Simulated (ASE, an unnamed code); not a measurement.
## Localised basis functions on Ge(111) slab, H on both faces (90 atoms)

Aim: test how closely localised support functions follow the reference on Ge(111) slab, H on both faces (90 atoms), and at what cost. A setting counts as converged where the r.m.s. difference of forces stays under 1 % of the r.m.s. force.

Calculated with the unnamed code; Kohn-Sham DFT, PBE, PAW (set soft_2), plane waves.

### 1. The starting structure

The cell holds 90 atoms: 72 Ge and 18 H. Its edges and angles: a = 12.002 Å, b = 12.002 Å, c = 25.677 Å, α = 90.0°, β = 90.0°, γ = 120.0°. It derives from Ge (diamond-structure). Diamond-structure Ge (a = 5.658 Å), (111) slab of 8 atomic planes, 3 x 3 surface cells, H on the broken bonds of both faces, 12 Å of vacuum; displaced by a Gaussian of 0.02 Å. Regions: slab, 72 atoms (72 Ge); hydrogen, 18 atoms (18 H). Vacuum lies along c.

Before any run, some limits are plain. Beside vacuum, support functions can miss their usual error bounds without a warning. Only the Γ point is sampled, in a cell whose shortest periodic width is 10 Å.

### 2. Plane-wave single point

This run is the reference for what follows, at a cutoff of 420 eV.

File input.yaml:

```yaml
crystal:
  lattice:
    - [12.00243, 0.0, 0.0]
    - [-6.00122, 10.39441, 0.0]
    - [0.0, 0.0, 25.67661]
  atoms:
    - { symbol: Ge, position: [0.44325, 0.88723, 0.32348] }
    - { symbol: Ge, position: [0.00257, 0.66884, 0.29395] }
    - { symbol: Ge, position: [0.22026, 0.77599, 0.45315] }
    - { symbol: Ge, position: [0.44486, 0.8872, 0.42054] }
    - { symbol: Ge, position: [0.33141, 0.99844, 0.58054] }
    - { symbol: Ge, position: [0.22435, 0.7791, 0.54796] }
    - { symbol: Ge, position: [0.44458, 0.88658, 0.70687] }
    - { symbol: Ge, position: [0.33404, 0.66969, 0.67465] }
    - { symbol: Ge, position: [0.44303, 0.55636, 0.32632] }
    - { symbol: Ge, position: [0.99946, 0.33185, 0.29234] }
    - { symbol: Ge, position: [0.2239, 0.44222, 0.45108] }
    - { symbol: Ge, position: [0.44581, 0.55543, 0.42168] }
    - { symbol: Ge, position: [0.33206, 0.66536, 0.57977] }
    - { symbol: Ge, position: [0.22228, 0.44372, 0.54814] }
    - { symbol: Ge, position: [0.44444, 0.55591, 0.70664] }
    - { symbol: Ge, position: [0.33481, 0.33294, 0.67562] }
    - { symbol: Ge, position: [0.77595, 0.88906, 0.32527] }
    - { symbol: Ge, position: [0.32983, 0.6642, 0.29351] }
    - { symbol: Ge, position: [0.5592, 0.78196, 0.45199] }
    - { symbol: Ge, position: [0.77905, 0.89051, 0.42058] }
    - { symbol: Ge, position: [0.66791, 0.00146, 0.5806] }
    - { symbol: Ge, position: [0.55263, 0.77502, 0.54676] }
    - { symbol: Ge, position: [0.77826, 0.88926, 0.70675] }
    - { symbol: Ge, position: [0.66505, 0.66555, 0.67422] }
    - { symbol: Ge, position: [0.44455, 0.22247, 0.32525] }
    - { symbol: Ge, position: [0.00012, 0.0024, 0.29318] }
    - { symbol: Ge, position: [0.22256, 0.10943, 0.45245] }
    - { symbol: Ge, position: [0.4469, 0.2204, 0.41993] }
    - { symbol: Ge, position: [0.33402, 0.33489, 0.57841] }
    - { symbol: Ge, position: [0.22459, 0.11415, 0.54751] }
    - { symbol: Ge, position: [0.44667, 0.22251, 0.70707] }
    - { symbol: Ge, position: [0.33276, 0.99754, 0.67392] }
    - { symbol: Ge, position: [0.77582, 0.55674, 0.32636] }
    - { symbol: Ge, position: [0.33364, 0.33311, 0.29257] }
    - { symbol: Ge, position: [0.55632, 0.44533, 0.45344] }
    - { symbol: Ge, position: [0.77586, 0.55436, 0.42074] }
    - { symbol: Ge, position: [0.66653, 0.66705, 0.57946] }
    - { symbol: Ge, position: [0.5577, 0.44592, 0.54763] }
    - { symbol: Ge, position: [0.77596, 0.55348, 0.70638] }
    - { symbol: Ge, position: [0.66746, 0.33554, 0.67546] }
    - { symbol: Ge, position: [0.10975, 0.8897, 0.32578] }
    - { symbol: Ge, position: [0.66651, 0.66648, 0.29336] }
    - { symbol: Ge, position: [0.88706, 0.7752, 0.45194] }
    - { symbol: Ge, position: [0.10839, 0.886, 0.41988] }
    - { symbol: Ge, position: [0.99559, 0.99772, 0.57918] }
    - { symbol: Ge, position: [0.89075, 0.77895, 0.5483] }
    - { symbol: Ge, position: [0.1139, 0.89248, 0.70597] }
    - { symbol: Ge, position: [0.00044, 0.66806, 0.6753] }
    - { symbol: Ge, position: [0.77937, 0.22166, 0.32721] }
    - { symbol: Ge, position: [0.33611, 0.00091, 0.29314] }
    - { symbol: Ge, position: [0.55507, 0.11196, 0.45258] }
    - { symbol: Ge, position: [0.77756, 0.22123, 0.42074] }
    - { symbol: Ge, position: [0.66752, 0.3363, 0.57931] }
    - { symbol: Ge, position: [0.55474, 0.11216, 0.54772] }
    - { symbol: Ge, position: [0.77876, 0.22425, 0.70639] }
    - { symbol: Ge, position: [0.66557, 0.9992, 0.67547] }
    - { symbol: Ge, position: [0.11219, 0.55795, 0.32528] }
    - { symbol: Ge, position: [0.67018, 0.33595, 0.29349] }
    - { symbol: Ge, position: [0.89206, 0.44535, 0.45124] }
    - { symbol: Ge, position: [0.1158, 0.55396, 0.42033] }
    - { symbol: Ge, position: [3.0e-05, 0.66207, 0.57916] }
    - { symbol: Ge, position: [0.88818, 0.44561, 0.54703] }
    - { symbol: Ge, position: [0.1076, 0.5553, 0.70692] }
    - { symbol: Ge, position: [0.00223, 0.33354, 0.67477] }
    - { symbol: Ge, position: [0.1111, 0.22434, 0.32491] }
    - { symbol: Ge, position: [0.66794, 0.00096, 0.29174] }
    - { symbol: Ge, position: [0.89023, 0.1088, 0.45196] }
    - { symbol: Ge, position: [0.11264, 0.22239, 0.42137] }
    - { symbol: Ge, position: [0.99952, 0.33262, 0.57971] }
    - { symbol: Ge, position: [0.8903, 0.1128, 0.54702] }
    - { symbol: Ge, position: [0.11141, 0.22509, 0.70648] }
    - { symbol: Ge, position: [0.99988, 0.99904, 0.67406] }
    - { symbol: H, position: [0.99959, 0.66586, 0.23347] }
    - { symbol: H, position: [0.44584, 0.88869, 0.76572] }
    - { symbol: H, position: [0.99857, 0.33307, 0.23198] }
    - { symbol: H, position: [0.44543, 0.55536, 0.76603] }
    - { symbol: H, position: [0.33647, 0.66679, 0.23307] }
    - { symbol: H, position: [0.77854, 0.88863, 0.76572] }
    - { symbol: H, position: [0.00085, 0.99881, 0.23227] }
    - { symbol: H, position: [0.44485, 0.22273, 0.76574] }
    - { symbol: H, position: [0.33497, 0.33241, 0.23289] }
    - { symbol: H, position: [0.77585, 0.55415, 0.76723] }
    - { symbol: H, position: [0.66247, 0.66505, 0.23385] }
    - { symbol: H, position: [0.11151, 0.88669, 0.76687] }
    - { symbol: H, position: [0.33398, 0.00252, 0.2338] }
    - { symbol: H, position: [0.77807, 0.22064, 0.76649] }
    - { symbol: H, position: [0.66576, 0.33197, 0.23313] }
    - { symbol: H, position: [0.11235, 0.55694, 0.76618] }
    - { symbol: H, position: [0.66569, 0.00067, 0.23354] }
    - { symbol: H, position: [0.1113, 0.22147, 0.76631] }
kpoints:
  mp_grid: { grid: [1, 1, 1] }
hamiltonian:
  xc: pbe
scf:
  occupations: { method: fixed }
output:
  forces: true
  populations: true
  dos:
    method: { smearing: { sigma: 0.08 } }
    de: 0.1
    projected:
      site_lists:
        Ge: [Ge]
        H: [H]
        slab: [0, 1, 2, 3, 4, 5, 6, 7, 8, 9, 10, 11, 12, 13, 14, 15, 16, 17, 18, 19, 20, 21, 22, 23, 24, 25, 26, 27, 28, 29, 30, 31, 32, 33, 34, 35, 36, 37, 38, 39, 40, 41, 42, 43, 44, 45, 46, 47, 48, 49, 50, 51, 52, 53, 54, 55, 56, 57, 58, 59, 60, 61, 62, 63, 64, 65, 66, 67, 68, 69, 70, 71]
        hydrogen: [72, 73, 74, 75, 76, 77, 78, 79, 80, 81, 82, 83, 84, 85, 86, 87, 88, 89]
  eigenvalues: true
  write_density: true
  write_potential: true
  volumetric_format: npy
```

Command:

```sh
dft run input.yaml --threads 8 --pin off --max-ram 15872MiB --backend cpu --events-out ev --progress --plain --runs-dir out
```

Numbers of over 12 decimals in the logs are rounded to 6 here.

The log of the run:

```text
Engine: dft, aarch64-unknown-linux-gnu
Pseudopotentials: kind: paw
Pseudopotential: Ge, paw, valence charge 14, recommended cutoff 420 eV (normal), Ge.paw
Pseudopotential: H, paw, valence charge 1, recommended cutoff 420 eV (normal), H.paw
[... 5 lines on functional and potentials left out ...]
Crystal: 90 atoms, lattice volume = 3203.367 Å³
Basis set: ecut = 420 eV, 62623 PW (Γ), exchange–correlation on 162×162×360 points (8 copies of the dense FFT grid, shifted against one another)
Bands: 616, of which v1, the nominal top of the filled ones, is band 513 counted from 1 (512 counted from 0)
Symmetry: 1 space group operations
Space group: P1 (ITA 1), of the structure as read, at distance tolerance 1.5e-4 Å
k-points: 1
[... 5 lines on functional and potentials left out ...]
Initial density: superposition of atomic densities (neutral atoms: chi_scale 0, normalization atom), corrected by the library's trained network
Initial wavefunctions: pseudopotential atomic-orbital guess
Functional: x = pbe(κ = 0.804, μ = 0.219515), c = pbe(β = 0.066725)
SCF iter   1: F=—  HF=-309505.351957 eV  |F-HF|=—  |Δ(HF+E_count)|=         —  Δρ=3.35e-3  dr2=5.87e-1  ethr=1.77e-3  ⟨swp⟩=5.0  Hψ=1872  notcnv=0  defer=101
preconditioner: auto → Resta (q_TF=auto, 2.257 Å⁻¹)  ε∞=1.9  [insulator: Δε(μ)=0.415 eV  Ē_g=21.984 eV  n_scr=636 (ndim 8)  ℏωp=21.0 eV  f_vac=0.454  ε∞_Penn≈1.9  vacuum switching on, ρ_ref=3.5e-2 e/Å³]
SCF iter   2: F=—  HF=-309505.276543 eV  |F-HF|=—  |Δ(HF+E_count)|=   7.54e-2  Δρ=1.78e-3  dr2=4.65e-1  ethr=5.72e-5  ⟨swp⟩=3.0  Hψ=777  notcnv=0  defer=100
SCF iter   3: F=—  HF=-309505.246223 eV  |F-HF|=—  |Δ(HF+E_count)|=   3.03e-2  Δρ=1.28e-3  dr2=2.13e-1  ethr=4.53e-5  ⟨swp⟩=3.0  Hψ=1344  notcnv=0  defer=100
SCF iter   4: F=—  HF=-309505.226695 eV  |F-HF|=—  |Δ(HF+E_count)|=   1.95e-2  Δρ=4.86e-4  dr2=1.91e-2  ethr=2.07e-5  ⟨swp⟩=2.0  Hψ=600  notcnv=0  defer=101
SCF iter   5: F=—  HF=-309505.226186 eV  |F-HF|=—  |Δ(HF+E_count)|=   5.09e-4  Δρ=1.59e-4  dr2=5.31e-3  ethr=1.86e-6  ⟨swp⟩=2.0  Hψ=631  notcnv=0  defer=101
SCF iter   6: F=—  HF=-309505.225906 eV  |F-HF|=—  |Δ(HF+E_count)|=   2.80e-4  Δρ=8.38e-5  dr2=6.71e-4  ethr=5.17e-7  ⟨swp⟩=2.0  Hψ=609  notcnv=0  defer=100
SCF iter   7: F=—  HF=-309505.225964 eV  |F-HF|=—  |Δ(HF+E_count)|=   5.76e-5  Δρ=3.48e-5  dr2=4.68e-5  ethr=6.54e-8  ⟨swp⟩=2.0  Hψ=671  notcnv=0  defer=98
SCF iter   8: F=—  HF=-309505.225375 eV  |F-HF|=—  |Δ(HF+E_count)|=   5.88e-4  Δρ=1.35e-5  dr2=6.51e-6  ethr=4.57e-9  ⟨swp⟩=2.0  Hψ=769  notcnv=0  defer=100
SCF iter   9: F=—  HF=-309505.225381 eV  |F-HF|=—  |Δ(HF+E_count)|=   6.09e-6  Δρ=3.89e-6  dr2=1.79e-6  ethr=6.35e-10  ⟨swp⟩=2.0  Hψ=673  notcnv=0  defer=100
SCF iter  10: F=—  HF=-309505.225381 eV  |F-HF|=—  |Δ(HF+E_count)|=   4.45e-8  Δρ=2.12e-6  dr2=2.60e-7  ethr=1.75e-10  ⟨swp⟩=2.0  Hψ=645  notcnv=0  defer=100
SCF iter  11: F=-309505.225381 eV  HF=-309505.225381 eV  |F-HF|=1.91e-8  |Δ(HF+E_count)|=   1.19e-7  Δρ=7.94e-7  dr2=2.18e-8  ethr=9.75e-12  ⟨swp⟩=17.0  Hψ=4312  notcnv=0
SCF 1 converged in 11 iterations: F = -309505.225381 eV  dr2 = 2.18e-8
  greatest PAW one-centre occupation: 0.998 electrons in one spin orbital (limit 2), on the Ge atom at site 6 (counted from 0), in its partial waves of l = 2
WARN: The output density's exchange-correlation potential varies sharply where the density is thin. Do not read a vacuum level from v_tot or v_xc, or from such a field of the output density. On a cell that repeats whose density bears no net charge and no dipole along the vacuum's axis use v_es (v_loc + v_h of the components); [...]
SCF converged after 11 iterations
Free energy (F): -309505.225381 eV
Harris-Foulkes:  -309505.225381 eV  (|F-HF|=1.91e-8)
Internal energy: -309505.225381 eV  (E = F + TS)
E sigma→0 (E₀):  -309505.225381 eV
Fermi energy:    2.410181 eV
--- Per-component energies (eV) ---
  E_band       = -16865.267262
  E_kinetic    = 8292.300092
  E_local      = -968196.849278  (includes V_loc(G=0)·N_el)
  E_nonlocal   = 30221.441572
  E_hartree    = 470166.366880
  E_xc         = -5594.537705
  E_vxc        = -4851.439285  (∫ρ·V_xc dr)
  E_paw        = -145505.852889  (= ΣΔE_a)
  E_vpaw       = -22663.448341  (= ΣTr[D̂ρ^β])
  E_aug_tail   = 0.000080  (compensation charges beyond the density's cutoff)
  E_ewald      = 301111.905866
  E_smearing   = -0.000000  (= −TS)
  E_closure    = 0.000000  (closes the sum)
  Σ components = -309505.225381   (vs F -309505.225381, Δ=0.00e0)
--- Forces (eV/Å), atoms counted from 1 ---
  atom   1  Ge     0.29296166     0.10472476     0.16251411
  atom   2  Ge    -0.49342450    -0.12659149     0.21416261
  atom   3  Ge     0.26827634     0.06929140    -0.23979309
  atom   4  Ge    -0.38607052     0.26377631    -0.28190338
  atom   5  Ge     0.06657035     0.37589167    -0.42787897
  atom   6  Ge    -0.19178977    -0.32812564     0.04783857
  atom   7  Ge    -0.18180707     0.35518941    -0.71335347
  atom   8  Ge    -0.09050326    -0.67186216     0.31327890
  atom   9  Ge     0.24075609    -0.18098558    -0.33646820
  atom  10  Ge    -0.16602782     0.40892930     0.40466038
  atom  11  Ge     0.03109659     0.17138012     0.59767550
  atom  12  Ge     0.04715686     0.29721254    -0.19350315
  atom  13  Ge     0.06604912     0.07900268    -0.06174487
  atom  14  Ge    -0.23623820     0.04222345    -0.33149059
[...]
atom  89  H      0.04288611     0.04629995    -0.94808832
  atom  90  H     -0.04021838     0.01105937     0.25410999
  max |Σ_I F_I| component: 1.59e-5 eV/Å
--- Band table (eV) ---
  k-point 0: bands = ["-22.3780", "-22.3721", "-22.3639", "-22.3626", [... 600 levels ...], "7.6051", "7.6119", "7.6259", "7.6311", "7.6424", "7.6725", "7.7835", "7.7880", "7.7915", "7.7983", "7.8012", "7.8112"]
--- Löwdin populations: 90 sites ---
  site symbol       q [e]
     0     Ge     13.9820
     1     Ge     13.9172
     2     Ge     13.9789
[...]
89      H      1.0256
  spilling = 0.002022 (of n_electrons = 1026.000000)
```

Run time: 43 s. Hardware: 8 threads of Arm Neoverse V2, shared host; peak memory 4.8 GiB.

In the SCF lines HF is the Harris–Foulkes energy and dr2 the Hartree energy of the density residual, in eV; the loop may stop once dr2 is under the threshold and the program's other checks hold. Hψ counts applications of the Hamiltonian.

The program notes that the exchange-correlation potential is rough where the density is thin.

The run gave:

```
free energy                                      : -309505.2254 eV
free energy per atom                             : -3438.9469 eV/atom
SCF cycles                                       : 11
r.m.s. force component                           : 0.3044 eV/Å
longest force                                    : 1.312 eV/Å
Fermi energy                                     : 2.41 eV
gap (highest filled to lowest empty level) : 0.3582 eV
potential in mid-vacuum, over the Fermi level    : 4.133 eV
potential 4.5 Å over the upper face              : 4.129 eV
potential 4.5 Å under the lower face             : 4.136 eV
spilling of the projection                       : 0.002022
```

Length of the force by element:

```csv
element,coordination,atoms,mean length of the force (eV/Å),spread,least,most
Ge,all,72,0.504,0.217,0.103,1.31
H,all,18,0.340,0.263,0.0162,0.950
```

Löwdin charges by element (they lack the spilled electrons, 0.023 e an atom on average):

```csv
element,coordination,atoms,mean charge (e),spread,least,most
Ge,all,72,0.0351,0.0289,0.0059,0.0932
H,all,18,-0.025,0.0024,-0.0289,-0.0201
```

By region:

```csv
region,atoms,mean length of the force (eV/Å)
slab,72,0.504
hydrogen,18,0.34
```

States in the cell by windows of 1 eV, zero at the Fermi level; the larger projections on atomic orbitals stand beside the total:

```csv
from (eV),to (eV),total,slab,Ge p,Ge s,H s,hydrogen
-10,-9,30.0,28.4,8.0,20.4,1.4,1.4
-9,-8,2.2,1.9,0.5,1.4,0.3,0.3
-8,-7,37.8,35.2,14.5,20.6,2.4,2.4
-7,-6,14.0,12.5,6.1,6.4,1.3,1.3
-6,-5,13.4,12.4,6.3,6.1,0.9,0.9
-5,-4,31.1,27.3,26.1,1.2,3.4,3.4
-4,-3,31.5,26.0,24.3,1.7,5.2,5.2
-3,-2,47.5,46.4,46.0,0.4,1.0,1.0
-2,-1,42.1,40.7,39.8,0.8,1.1,1.1
-1,0,10.2,10.0,10.0,0.0,0.0,0.0
0,1,12.2,11.7,6.3,5.4,0.2,0.2
1,2,46.7,43.1,27.5,15.5,1.0,1.0
2,3,28.7,23.7,17.7,6.0,0.9,0.9
3,4,53.8,38.7,33.2,5.5,4.4,4.4
4,5,40.1,22.7,20.9,1.8,2.6,2.6
```

The curve was stored every 0.100 eV, coarse against its broadening of 0.08 eV, so these counts are rough.

With fixed occupations the program's Fermi level is the highest filled level.

Between -25 and -10 eV lie 764 more states.

The levels nearest the highest filled one (over half full), pooled over k-points and spins:

```csv
level less the highest filled one (eV),occupation
-0.870,2
-0.826,2
-0.431,2
-0.366,2
-0.0559,2
0,2
0.358,0
0.639,0
0.668,0
0.964,0
0.981,0
0.984,0
```

Planar average of the electrostatic potential energy along the normal, with the Fermi level as zero, after a running mean with a triangular window 4 Å wide at its base:

```csv
height (Å),potential energy (eV)
0.0,4.13
0.7,4.13
1.4,4.14
2.1,4.14
2.9,4.14
3.7,4.10
4.4,3.87
5.1,3.26
5.8,1.66
6.6,-0.99
7.3,-3.81
8.0,-4.94
8.7,-4.07
9.4,-2.99
10.3,-3.82
11.0,-5.02
11.7,-4.68
12.4,-3.33
13.1,-3.13
13.8,-4.40
14.6,-5.07
15.3,-4.08
16.1,-2.96
16.8,-3.83
17.5,-4.95
18.3,-4.28
19.0,-1.63
19.7,1.19
20.4,3.03
21.1,3.78
21.8,4.06
22.7,4.12
23.4,4.13
24.1,4.13
24.8,4.13
25.5,4.13
```

Valence density in the ca plane at fractional y = 0.001, with atoms of Ge and H within 0.2 Å of it. It is the smooth field of the valence electrons, not physical close to the nuclei.

Values in e/Å³, 13 rows by 16 columns, each cell a mean:
```
 0  0  0  0  0  0  0  6  1  0  0  0  0  0  3  4
 0  0  0  0  0  0  0  0  0  0  0  0  0  0  0  0
 0  0  0  0  0  0  0  0  0  0  0  0  0  0  0  0
 0  0  0  0  0  0  0  4  1  0  0  0  0  0  2  3
 0  0  0  0  0  0  1 14  1  0  0  0  0  0  5 10
 0  0  0  0  0  0  0  0  0  0  0  0  0  0  0  0
 0  0  0  0  0  0  0  0  0  0  0  0  0  0  0  0
 0  0  0  0  0  0  0  1  0  0  0  0  0  0  0  0
 0  0  0  0  0  0  1 16  1  0  0  0  0  0  6 11
 0  0  0  0  0  0  0  1  0  0  0  0  0  0  1  1
 0  0  0  0  0  0  0  0  0  0  0  0  0  0  0  0
 0  0  0  0  0  0  0  0  0  0  0  0  0  0  0  0
 0  0  0  0  0  0  1 11  1  0  0  0  0  0  5  7
```
Columns run along c (16.0 Å, from fractional 0.00 to 0.62 of the cell), rows up along a (12.0 Å). Atoms in or near the plane, at fractional coordinates: Ge at (0.58, 0.33), Ge at (0.58, 0.67), Ge at (0.29, 0.00), Ge at (0.58, 0.00), Ge at (0.29, 0.34), Ge at (0.29, 0.67), H at (0.23, 0.00), H at (0.23, 0.33), H at (0.23, 0.67).

Electrostatic potential energy in the ca plane at fractional y = 0.001, with atoms of Ge and H within 0.2 Å of it. With pseudopotentials it is smooth inside the atoms' cores, unlike the true potential.

Ten even steps from '0' (-32 eV) to '9' (7 eV), each cell a mean:
```
99999999999999984661001589999999999999720004
99999999999999999986446899999999999999864357
99999999999999999999888899999888889999888889
99999999999999999999988889998877788998888999
99999999999999999999988889998887889998888999
99999999999999999998778899999988899999887788
99999999999999998874114799999999999999852126
99999999999999971340000589999999999999720002
99999999999999984551001689999999999999730003
99999999999999999986446899999999999999875457
99999999999999999999888899999888899999888889
99999999999999999999988889998887889998888999
99999999999999999999988889999888889998888999
99999999999999999998778899999999999999887788
99999999999999998874113789999999999999852136
99999999999999971241000489999999999999720002
99999999999999984562001589999999999999730003
99999999999999999986546899999999999999875457
99999999999999999999888899999888889999888889
99999999999999999999988889998887789998888999
99999999999999999999988889998888889999888999
99999999999999999998878899999998999999988889
99999999999999998874214789999999999999852236
99999999999999971351000589999999999999720003
```
Columns run along c (16.0 Å, from fractional 0.00 to 0.62 of the cell; values clipped at the 3rd and 97th percentile), rows up along a (12.0 Å). Atoms in or near the plane, at fractional coordinates: Ge at (0.58, 0.33), Ge at (0.58, 0.67), Ge at (0.29, 0.00), Ge at (0.58, 0.00), Ge at (0.29, 0.34), Ge at (0.29, 0.67), H at (0.23, 0.00), H at (0.23, 0.33), H at (0.23, 0.67).

Mean Löwdin charges: Ge +0.04, H -0.03 e. Charges this small depend on the projection, at times even in sign. Within 0.4 eV of the Fermi level the largest share is Ge p (92 % of the projected weight). The potential stands 4.13 eV above the highest filled level over the upper face and 4.14 eV under the lower one, a reading of the ionisation potential at this level on the run's k-points.

[end of part 1 of 2]

[Logs are printed without paths, hosts, clocks, repeated set-up lines and the standing remarks that a program may print on its own settings, such as how far it seeks lower states.]

[Hosts, paths, dates, database ids (printed as entryN), source tags and the programs' standing remarks are cut or masked in the printed files.]
